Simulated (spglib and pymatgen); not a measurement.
```cif
data_Br12Li24N4
_chemical_formula_sum 'Li24 Br12 N4'
_space_group_name_H-M_alt 'Fm-3m'
_space_group_IT_number 225
_space_group_name_Hall '-F 4 2 3'
_cell_length_a 9.04462
_cell_length_b 9.04462
_cell_length_c 9.04462
_cell_angle_alpha 90.000
_cell_angle_beta 90.000
_cell_angle_gamma 90.000
loop_
_atom_site_label
_atom_site_type_symbol
_atom_site_symmetry_multiplicity
_atom_site_Wyckoff_symbol
_atom_site_fract_x
_atom_site_fract_y
_atom_site_fract_z
_atom_site_occupancy
Li1 Li 24 e 0.00000 0.00000 0.28755 1
Br1 Br 8 c 0.25000 0.25000 0.25000 1
Br2 Br 4 a 0.00000 0.00000 0.00000 1
N1 N 4 b 0.50000 0.50000 0.50000 1
```

Q: Which lines does a powder of this crystal give with Ag Kα radiation (λ = 0.560885 Å)?

A: Simulated powder pattern, Ag Kα, λ = 0.560885 Å (kinematic, ideal powder, no thermal factors, no anomalous dispersion; the 30 strongest lines at most, above 1 %, up to 2θ = 30°):

```tsv
2θ (°)	d (Å)	I/Imax (%)	hkl
6.16	5.222	11	(111)
7.11	4.522	5.4	(200)
10.06	3.198	100	(220)
11.81	2.727	10	(311)
12.33	2.611	5.7	(222)
14.25	2.261	26	(400)
15.54	2.075	6.4	(331)
15.94	2.022	3.6	(420)
17.47	1.846	43	(422)
18.54	1.741	3.6	(511)+(333)
20.20	1.599	18	(440)
21.14	1.529	3.6	(531)
21.44	1.507	2.1	(442)+(600)
22.62	1.430	22	(620)
23.46	1.379	1.7	(533)
23.74	1.364	2.4	(622)
24.81	1.305	6.3	(444)
25.59	1.267	2.0	(711)+(551)
26.83	1.209	25	(642)
27.56	1.178	3.4	(731)+(553)
28.72	1.131	2.9	(800)
29.40	1.105	1.3	(733)
29.63	1.097	1.4	(820)+(644)
```

Coordinates from mp-27508 of the Materials Project (computed, not measured). Worked out with spglib and pymatgen to 0.01 Å.
